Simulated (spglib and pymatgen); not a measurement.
Given:

```xyz
12
Lattice="4.7262 0.0000 0.0000 -2.3631 4.0930 0.0000 0.0000 0.0000 7.4689" Properties=species:S:1:pos:R:3 pbc="T T T"
Si     0.0000     0.0000     0.0000
Si     0.0000     0.0000     3.7345
Ni     0.0000     1.3888     5.6017
Ni     2.3631     2.7042     1.8672
Ni     3.5235     0.6944     1.8672
Ni    -1.1604     3.3986     5.6017
Ni     1.1604     3.3986     5.6017
Ni     1.2027     0.6944     1.8672
Mo     2.3631     1.3643     6.9732
Mo     0.0000     2.7287     0.4957
Mo     0.0000     2.7287     3.2388
Mo     2.3631     1.3643     4.2302
```

Task: Determine the space group and list the independent atoms.

Result: Hexagonal, point group 6/mmm, Pearson symbol hP12; the primitive cell holds 12 atoms. Sites, in one of the equivalent choices of origin:

Space group P6₃/mmc (No. 194); a = 4.7262 Å, b = 4.7262 Å, c = 7.4689 Å, α = 90.00°, β = 90.00°, γ = 120.00°

| atom | site | symmetry | x | y | z |
|---|---|---|---|---|---|
| Si | 2a | -3m. | 0.0000 | 0.0000 | 0.0000 |
| Ni | 6h | mm2 | 0.3393 | 0.1696 | 0.2500 |
| Mo | 4f | 3m. | 0.3333 | 0.6667 | 0.0664 |

Coordinates from mp-1219280 of the Materials Project (computed, not measured). By spglib and pymatgen, symprec 0.01 Å.
